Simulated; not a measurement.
# The gap of SnSe2/SnSSe (van der Waals superlattice) (P3m1): a ladder of methods and an error budget, part 2 of 2

The study climbs from cheap functionals to G0W0 on SnSe2/SnSSe (van der Waals superlattice) (P3m1) and then asks what each convergence step is worth.

Density functionals, hybrids, G0W0, plane waves, PAW. Known limits of the many-body steps: not at the basis limit; no spin-orbit coupling; coarse k mesh.

So far. Step 3 (PBEsol bands): The gap is indirect, with the least direct gap 0.41 eV higher. Step 4 (PBEsol+SOC): The gap stands −0.06 eV against PBEsol, and the valence top moves to (0.000, 0.000, 0.500).

The structure was built from a prototype and need not be the compound's stable phase.

In doubt: masses and optical values from hybrid runs of this build are listed as unsure, which bears on the screening that GW takes from such a start.

## (5) HSE06

HSE06 mixes in a quarter of exact exchange at short range. Exchange couples all pairs of k points, which makes a full band path dear, so levels are read on the mesh and at chosen points.

This step: DFT, HSE06, plane waves, PAW; PAW set soft_1.

Input file input.yaml:

```yaml
crystal:
  lattice:
    - [3.7300299615, 0.0, 0.0]
    - [-1.8650149808, 3.2303007035, 0.0]
    - [0.0, 0.0, 12.4281198983]
  atoms:
    - { symbol: Sn, position: [0.0, 0.0, 0.2376708463] }
    - { symbol: Se, position: [0.3333333333, 0.6666666667, 0.3669835274] }
    - { symbol: Se, position: [0.6666666667, 0.3333333333, 0.1089220232] }
    - { symbol: Sn, position: [0.6666666667, 0.3333333333, 0.7726054625] }
    - { symbol: S, position: [0.0, 0.0, 0.8891389907] }
    - { symbol: Se, position: [0.3333333333, 0.6666666667, 0.6440183924] }
kpoints:
  mp_grid: { grid: [6, 6, 2] }
  band_path:
    path:
      - [0.0, 0.0, 0.0]
      - [0.5, 0.0, 0.0]
      - [0.33333333, 0.33333333, 0.0]
      - [0.0, 0.0, 0.5]
      - [0.5, 0.0, 0.5]
      - [0.33333333, 0.33333333, 0.5]
      - [0.1, 0.0, 0.0]
      - [0.5, 0.0, 0.4]
    npoints: 1
hamiltonian:
  xc: hse06
  pseudopotentials: { kind: paw, paw: { folder: soft_1 } }
scf:
  occupations: { method: fixed }
  n_extra_bands: 6
output:
  eigenvalues: true
```

The run is started by

```bash
dft run input.yaml --threads 2 --pin off --max-ram 92160MiB --backend cuda --events-out ev --progress --plain --runs-dir out --devices 1 --max-vram 13GiB
```

Numbers of over 12 decimals in the logs are rounded to 6 here.

The program printed:

```text
[...]
GPUs: using 1 of 1 available (devices: 1).
[...]
davidson cushion auto → on  (no smearing: the cushion is to keep the highest requested band from converging to the state above it; pin scf.eigensolver.cushion to override)
[...]
GPU FFT provider: cuFFT
GPU libraries: cuBLAS 13.8.2, cuFFT 12.4.0, cuSOLVER 12.3.4
Crystal: 6 atoms, lattice volume = 149.748 Å³
Basis set: ecut = 420 eV, 2945 PW (Γ)
[...]
Fermi energy:    7.313585 eV
[...]
--- Band table (eV; the first three rows and the last of 14) ---
  k-point 0: bands = [... 37 lower, 6.9156, 6.9156, 7.2620, 7.2620, 9.1822, 10.7729, 11.0954, 11.4577, ... 2 higher]
  k-point 1: bands = [... 37 lower, 6.8753, 6.8753, 7.2702, 7.2702, 9.8814, 10.3708, 11.0791, 11.5077, ... 2 higher]
  k-point 2: bands = [... 37 lower, 6.0406, 6.7631, 6.9735, 7.3136, 10.1012, 10.6184, 11.8576, 12.5091, ... 2 higher]
  k-point 13: bands = [... 37 lower, 5.6780, 5.6866, 6.0681, 6.3062, 9.7761, 9.8083, 13.2373, 13.3465, ... 2 higher]
[key lines of the parts left out:]
Free energy (F): -29372.984372 eV
```

Wall time 35 s (1 × NVIDIA H100 80GB HBM3 (shared by 6 runs) with 2 threads of AMD EPYC 7R13 (Zen 3), shared host); peak memory 1.4 GiB; 55 s of CPU time.

Numbers from this step:

| Quantity | Value |
| --- | --- |
| gap | 0.8951 eV |
| valence top at | k = (0.100, 0.000, 0.000) |
| conduction bottom at | L |
| least direct gap | 1.309 eV |

The gap stands +0.65 eV against PBEsol.

## (6) G0W0, 6×6×2 mesh, 158 empty bands, screening to 60 eV, PAW set soft_1 files

G0W0 replaces the xc potential by the self-energy, built once from these orbitals. Only a window of levels is corrected, while the sums run over the empty bands that the input names. This step takes PAW set soft_1 files.

This step: G0W0 on PBEsol, plane waves, PAW; PAW set soft_1.

Input file input.yaml:

```yaml
crystal:
  lattice:
    - [3.7300299615, 0.0, 0.0]
    - [-1.8650149808, 3.2303007035, 0.0]
    - [0.0, 0.0, 12.4281198983]
  atoms:
    - { symbol: Sn, position: [0.0, 0.0, 0.2376708463] }
    - { symbol: Se, position: [0.3333333333, 0.6666666667, 0.3669835274] }
    - { symbol: Se, position: [0.6666666667, 0.3333333333, 0.1089220232] }
    - { symbol: Sn, position: [0.6666666667, 0.3333333333, 0.7726054625] }
    - { symbol: S, position: [0.0, 0.0, 0.8891389907] }
    - { symbol: Se, position: [0.3333333333, 0.6666666667, 0.6440183924] }
kpoints:
  mp_grid: { grid: [6, 6, 2] }
hamiltonian:
  xc: pbesol
  pseudopotentials: { kind: paw, paw: { folder: soft_1 }, xc_functional: pbe }
scf:
  occupations: { method: fixed }
gw:
  n_empty_bands: 158
  ecut_chi: 60
  qp_bands: [v2, c2]
  qp_kpoints: band_edges
  screening: { model: contour_deformation }
```

The program printed:

```text
GPUs: using 1 of 1 available (devices: 1).
[...]
GPU FFT provider: cuFFT
GPU libraries: cuBLAS 13.8.2, cuFFT 12.4.0, cuSOLVER 12.3.4
Crystal: 6 atoms, lattice volume = 149.748 Å³
Basis set: ecut = 420 eV, 2945 PW (Γ)
Bands: 50, of which v1, the nominal top of the filled ones, is band 41 counted from 1 (40 counted from 0)
Symmetry: 6 space group operations
[...]
k-points: 14 of 72 (time reversal used)
[...]
8    43      9.9722   -11.9174    -3.2430   -15.8174  0.7434    10.6422    10.6293  root ?
[...]
13    40      6.5368   -16.9163     2.2791   -14.5181  0.7154     6.4176     6.4177  root
    13    41      6.7397   -16.8204     2.0952   -14.6196  0.7160     6.6338     6.6342  root
    13    42      9.3469   -11.0242    -3.2638   -14.9169  0.7461     9.9861     9.9758  root
    13    43      9.3990   -10.9584    -3.1259   -14.6623  0.7509     9.9844     9.9771  root
[key lines of the parts left out:]
SCF converged after 11 iterations
Free energy (F): -29059.190584 eV
Fermi energy:    7.698165 eV
```

Elapsed: 18 s, on 1 × NVIDIA H100 80GB HBM3 (shared by 6 runs) with 2 threads; peak memory 1.3 GiB; 23 s of CPU time.

This step gave:

- bands summed: 199
- RPA ε∞ on this mesh (eigenvalues): 7.585, 12.10, 12.10
- plane waves in the screening matrix: 165
- G0W0 gap on the mesh: 0.7463 eV
- k of the valence top: 0, 0.1667, 0
- k of the conduction bottom: 0, -0.5, -0.5
- starting gap on the mesh: 0.2617 eV
- least direct G0W0 gap on the computed points: 1.145 eV

The gap on the mesh goes from 0.26 eV to 0.75 eV, a correction of +0.48 eV. Between the two edge states, bare exchange in place of the xc potential would open the gap by 4.74 eV, and correlation takes back 4.26 eV.

## (7) G0W0, 6×6×2 mesh, 624 empty bands, screening to 150 eV, PAW set soft_1 files

Bands and screening cutoff are moved together, since each hides the error of the other.

Edit input.yaml of step 6 so:

```diff
@@ -20,4 +20,4 @@
 gw:
-  n_empty_bands: 158
-  ecut_chi: 60
+  n_empty_bands: 624
+  ecut_chi: 150.0
   qp_bands: [v2, c2]
```

The program printed:

```text
GPUs: using 1 of 1 available (devices: 1).
[...]
GPU FFT provider: cuFFT
GPU libraries: cuBLAS 13.8.2, cuFFT 12.4.0, cuSOLVER 12.3.4
Crystal: 6 atoms, lattice volume = 149.748 Å³
Basis set: ecut = 420 eV, 2945 PW (Γ)
Bands: 50, of which v1, the nominal top of the filled ones, is band 41 counted from 1 (40 counted from 0)
Symmetry: 6 space group operations
[...]
k-points: 14 of 72 (time reversal used)
[...]
GPU buffer pool allocated for 56250 grid points (all kernels)
[...]
SCF iter   1: F=—  HF=-29060.210800 eV  |F-HF|=—  |Δ(HF+E_count)|=         —  Δρ=3.41e-2  dr2=4.93e0  ethr=3.10e-3  ⟨swp⟩=4.8  Hψ=2318  notcnv=0  defer=95
[...]
SCF iter  11: F=-29059.190584 eV  HF=-29059.190584 eV  |F-HF|=9.28e-9  |Δ(HF+E_count)|=   1.22e-7  Δρ=2.20e-6  dr2=7.93e-9  ethr=1.22e-10  ⟨swp⟩=4.0  Hψ=2134  notcnv=0
SCF 1 converged in 11 iterations: F = -29059.190584 eV  dr2 = 7.93e-9
[...]
G₀W₀ screening: q 1/14
[... further progress lines ...]
SCF converged after 11 iterations
Free energy (F): -29059.190584 eV
[...]
Internal energy: -29059.190584 eV  (E = F + TS)
E sigma→0 (E₀):  -29059.190584 eV
Fermi energy:    7.698165 eV
[...]
--- Band table (eV; the first three rows and the last of 14) ---
  k-point 0: bands = [... 37 lower, 7.3416, 7.3416, 7.6490, 7.6490, 8.6977, 10.2573, 10.5554, 10.8945, ... 5 higher]
  k-point 1: bands = [... 37 lower, 7.3042, 7.3042, 7.6563, 7.6563, 9.4335, 9.8935, 10.5384, 10.9428, ... 5 higher]
  k-point 2: bands = [... 37 lower, 6.5326, 7.1995, 7.4195, 7.6982, 9.6483, 10.1472, 11.2891, 11.8959, ... 5 higher]
  k-point 13: bands = [... 37 lower, 6.2094, 6.2342, 6.5368, 6.7397, 9.3469, 9.3990, 12.6417, 12.7160, ... 5 higher]
[...]
0    40      7.6490   -17.7340     1.4126   -15.8417  0.7320     7.1597     7.1694  root
     0    41      7.6490   -17.7340     1.4126   -15.8417  0.7320     7.1597     7.1694  root
     0    42      8.6977   -11.7440    -3.4359   -15.3888  0.7739     8.9072     8.9065  root
     0    43     10.2573   -11.5097    -3.9633   -15.7021  0.7498    10.4860    10.4863  root
     1    40      7.6563   -17.7390     1.4038   -15.8559  0.7323     7.1676     7.1770  root
     1    41      7.6563   -17.7390     1.4038   -15.8559  0.7323     7.1676     7.1770  root
     1    42      9.4335   -12.1140    -3.5782   -15.8764  0.7432     9.6124     9.6177  root
     1    43      9.8935   -12.1457    -3.5672   -15.9067  0.7650    10.0878    10.0872  root
     2    40      7.4195   -17.7151     1.6393   -15.5480  0.7302     6.8788     6.8916  root
     2    41      7.6982   -17.7288     1.4214   -15.8124  0.7335     7.1936     7.2032  root
     2    42      9.6483   -11.8861    -3.7237   -15.8245  0.7485     9.8643     9.8630  root
     2    43     10.1472   -11.5530    -3.8496   -15.6038  0.7450    10.3497    10.3483  root
     3    40      7.2366   -17.7190     1.5510   -15.6610  0.7290     6.7193     6.7298  root
     3    41      7.6735   -17.6823     1.4331   -15.7555  0.7325     7.1699     7.1799  root
     3    42      9.7225   -11.6822    -3.7907   -15.6925  0.7455     9.9434     9.9420  root
     3    43     10.1583   -11.6950    -3.8170   -15.7049  0.7428    10.3526    10.3512  root
     4    40      7.1309   -17.3011     1.6294   -15.1637  0.7209     6.6163     6.6229  root
     4    41      7.4675   -17.6844     1.5317   -15.6490  0.7277     6.9529     6.9638  root
     4    42      8.7178   -10.7638    -3.4723   -14.4047  0.7553     8.8869     8.8864  root
     4    43      8.9999   -10.7865    -3.4804   -14.4180  0.7562     9.1516     9.1510  root
     5    40      7.2444   -17.5716     1.6740   -15.3714  0.7241     6.7081     6.7181  root
     5    41      7.4111   -17.5764     1.5611   -15.5140  0.7250     6.8984     6.9098  root
     5    42      8.5280   -10.5905    -3.3768   -14.1237  0.7607     8.6846     8.6843  root
     5    43      9.1546   -10.8442    -3.6138   -14.6340  0.7513     9.3316     9.3306  root
[...]
11    40      6.7454   -17.1552     1.8233   -14.8188  0.7139     6.2249     6.2322  root
    11    41      7.2223   -17.4325     1.6243   -15.2928  0.7248     6.6957     6.7069  root
    11    42      8.8772   -11.1446    -3.3659   -14.6563  0.7547     9.0236     9.0231  root
    11    43      9.6050   -11.7106    -3.6917   -15.5826  0.7394     9.7863     9.7852  root
    13    40      6.5368   -16.9163     1.8954   -14.5181  0.7121     6.0260     6.0340  root
    13    41      6.7397   -16.8204     1.6959   -14.6196  0.7117     6.2357     6.2349  root
    13    42      9.3469   -11.0242    -3.6996   -14.9169  0.7416     9.5413     9.5400  root
    13    43      9.3990   -10.9584    -3.5571   -14.6623  0.7472     9.5463     9.5458  root
```

The job ended after 64 s (1 × NVIDIA H100 80GB HBM3 (shared by 6 runs) with 2 threads; peak memory 2.6 GiB).

This step gave:

```yaml
bands_summed: 665
rpa_eps_infinity_on_this_mesh_eigenvalues: 7.555, 11.96, 11.96
plane_waves_in_the_screening_matrix: 637
q_points_in_the_mesh: 72
g0w0_gap_on_the_mesh: 0.8059 eV
k_of_the_valence_top: 0, 0.1667, 0
k_of_the_conduction_bottom: 0, -0.5, -0.5
starting_gap_on_the_mesh: 0.2617 eV
z_at_the_valence_top: 0.7335
z_at_the_conduction_bottom: 0.7604
least_direct_g0w0_gap_on_the_computed_points: 1.166 eV
```

Against the run with 6×6×2 mesh, 158 empty bands, screening to 60 eV, PAW set soft_1 files, the gap moves by +0.06 eV.

Limits: finite bands, cutoff and mesh; no spin-orbit coupling; coarse k mesh. v1 is the top filled band, c1 the lowest empty one. Levels before and after the correction, in eV, zero at the valence-band top of each column:

|  | conduction bottom | valence top |
| --- | --- | --- |
| Kohn-Sham | 0.26 | 0.00 |
| G0W0 | 0.81 | 0.00 |

|  | level | occupation | energy (eV) |
| --- | --- | --- | --- |
| Kohn-Sham | (0 0.167 0) v2 | 2 | -0.279 |
| Kohn-Sham | (0 0.167 0) v1 | 2 | 0.000 |
| Kohn-Sham | (0 0.167 0) c1 | 0 | 1.950 |
| Kohn-Sham | (0 0.167 0) c2 | 0 | 2.449 |
| Kohn-Sham | (0 -0.5 -0.5) v2 | 2 | -0.429 |
| Kohn-Sham | (0 -0.5 -0.5) v1 | 2 | -0.395 |
| Kohn-Sham | (0 -0.5 -0.5) c1 | 0 | 0.262 |
| Kohn-Sham | (0 -0.5 -0.5) c2 | 0 | 1.014 |
| G0W0 | (0 0.167 0) v2 | 2 | -0.312 |
| G0W0 | (0 0.167 0) v1 | 2 | 0.000 |
| G0W0 | (0 0.167 0) c1 | 0 | 2.660 |
| G0W0 | (0 0.167 0) c2 | 0 | 3.145 |
| G0W0 | (0 -0.5 -0.5) v2 | 2 | -0.438 |
| G0W0 | (0 -0.5 -0.5) v1 | 2 | -0.360 |
| G0W0 | (0 -0.5 -0.5) c1 | 0 | 0.806 |
| G0W0 | (0 -0.5 -0.5) c2 | 0 | 1.669 |

The parts of the quasiparticle energy at the two band edges (eV; QP = start + Σx + Σc − Vxc):

| run | edge | start | Σx | Σc | Vxc | Z | QP |
| --- | --- | --- | --- | --- | --- | --- | --- |
| 199 bands | valence top | 7.70 | -17.73 | 1.88 | -15.81 | 0.74 | 7.67 |
| 199 bands | conduction bottom | 7.96 | -11.33 | -2.38 | -14.16 | 0.76 | 8.41 |
| 665 bands | valence top | 7.70 | -17.73 | 1.42 | -15.81 | 0.73 | 7.20 |
| 665 bands | conduction bottom | 7.96 | -11.33 | -2.78 | -14.16 | 0.76 | 8.01 |

## (8) G0W0@HSE06, 6×6×2 mesh, 290 empty bands, screening to 90 eV, PAW set soft_1 files

One-shot GW remembers its start. Another functional's orbitals and levels show by how much. Bands and cutoff are not those of the step before, so part of the change comes from them.

This step: G0W0 on HSE06, plane waves, PAW; PAW set soft_1.

Edit input.yaml of step 7 so:

```diff
@@ -15,4 +15,4 @@
 hamiltonian:
-  xc: pbesol
-  pseudopotentials: { kind: paw, paw: { folder: soft_1 }, xc_functional: pbe }
+  xc: hse06
+  pseudopotentials: { kind: paw, paw: { folder: soft_1 } }
 scf:
@@ -20,4 +20,4 @@
 gw:
-  n_empty_bands: 624
-  ecut_chi: 150.0
+  n_empty_bands: 290
+  ecut_chi: 90
   qp_bands: [v2, c2]
```

The program printed:

```text
GPUs: using 1 of 1 available (devices: 1).
[...]
GPU FFT provider: cuFFT
GPU libraries: cuBLAS 13.8.2, cuFFT 12.4.0, cuSOLVER 12.3.4
Crystal: 6 atoms, lattice volume = 149.748 Å³
Basis set: ecut = 420 eV, 2945 PW (Γ)
Bands: 50, of which v1, the nominal top of the filled ones, is band 41 counted from 1 (40 counted from 0)
Symmetry: 6 space group operations
[...]
k-points: 14 of 72 (time reversal used)
[...]
1    42      9.8814   -11.7200    -3.3732   -15.3573  0.7978    10.1464    10.1456  root
     1    43     10.3708   -11.7580    -3.3507   -15.3724  0.7982    10.6354    10.6346  root
[...]
13    40      6.0681   -17.0195     1.9275   -15.0442  0.7541     6.0203     6.0204  root
    13    41      6.3062   -16.9881     1.7756   -15.1548  0.7633     6.2483     6.2484  root
    13    42      9.7760   -10.6919    -3.4120   -14.3601  0.7871    10.0331    10.0322  root
    13    43      9.8083   -10.6298    -3.2960   -14.1406  0.7903    10.0236    10.0230  root
[key lines of the parts left out:]
Free energy (F): -29372.984372 eV
Fermi energy:    7.313599 eV
```

The job ended after 73 s (1 × NVIDIA H100 80GB HBM3 (shared by 6 runs) with 2 threads; peak memory 2.1 GiB; 95 s of CPU time).

Numbers from this step:

```
bands summed                                 : 331
RPA ε∞ on this mesh (eigenvalues)            : 5.344, 7.961, 7.961
plane waves in the screening matrix          : 265
G0W0 gap on the mesh                         : 1.136 eV
k of the valence top                         : 0, 0.1667, 0
k of the conduction bottom                   : 0, -0.5, -0.5
starting gap on the mesh                     : 0.9161 eV
least direct G0W0 gap on the computed points : 1.545 eV
```

Against the run with 6×6×2 mesh, 624 empty bands, screening to 150 eV, PAW set soft_1 files on PBEsol, the gap moves by +0.33 eV, while the start moved by +0.65 eV.

## (9) The ladder

Times are wall times on 1 × NVIDIA H100 80GB HBM3 (shared by 6 runs) with 2 threads of AMD EPYC 7R13 (Zen 3), shared host, good to a factor of about two. G0W0 rows are gaps on the mesh, lowered by the amount that the mesh misses the start's edges, a rough step that assumes the same correction there.

| level | gap (eV) | least direct gap (eV) | time |
| --- | --- | --- | --- |
| PBEsol | 0.25 | 0.66 | 8.1 s |
| PBEsol+SOC | 0.19 | 0.59 | 13 s |
| HSE06 | 0.90 | 1.31 | 35 s |
| G0W0@PBEsol (158 empty bands) | 0.73 | - | 18 s |
| G0W0@PBEsol (624 empty bands) | 0.79 | - | 64 s |
| G0W0@HSE06 (290 empty bands) | 1.12 | - | 73 s |

## (10) Adding up the best estimate

| term | eV | running total (eV) |
| --- | --- | --- |
| G0W0 on the mesh, top rung | 0.806 | 0.806 |
| to the limit, by a line in one over the bands through the two top rungs | +0.025 | 0.831 |
| band edges off the mesh | −0.016 | 0.815 |
| spin-orbit change, from PBEsol | −0.060 | 0.756 |

## (11) Results

```
PBEsol gap                                        : 0.25 eV, indirect
HSE06                                             : 0.90 eV
G0W0, top rung on the mesh                        : 0.81 eV
best estimate, G0W0@PBEsol with spin-orbit change : 0.76 eV
GW settings of the top rung                       : 6×6×2 mesh, 624 empty bands, screening to 150 eV, PAW set soft_1 files
known limits                                      : one-shot GW, static lattice; one k mesh, untested; coarse k mesh
```

**Reading.** The best estimate for G0W0@PBEsol is 0.76 eV, indirect by PBEsol+SOC, against 0.19 eV at the start (both with spin-orbit coupling). The limit rests on the two highest rungs, unchecked by another pair. Among the functionals HSE06 comes nearest: +0.08 eV from the estimate without its spin-orbit term (0.82 eV). The coupling also moves a band edge to another k point, so its change of the gap does not carry over to G0W0 exactly. All runs took 3.7 min, 70 % of it in G0W0. The 6×6×2 mesh is coarse for this cell (its supercell is 22 Å along the shortest edge). The RPA ε∞ on it, from the PBEsol start, is 7.55 and 11.96; such meshes misread the long-range screening, most where the gap is narrow.

[Paths, hosts, dates, memory and timing lines, banners, echoed tables and standing remarks are left out of the program output.]

[Logs are printed without paths, hosts, clocks, repeated set-up lines and the standing remarks that a program may print on its own settings, such as how far it seeks lower states.]

[Runs of the session that timed out or met a known fault of the program may be left out.]

[Cells called generated may have been cut or substituted from an entry of the Crystallography Open Database or the Materials Project.]

[Hosts, paths, dates, database ids (printed as entryN), source tags and the programs' standing remarks are cut or masked in the printed files.]
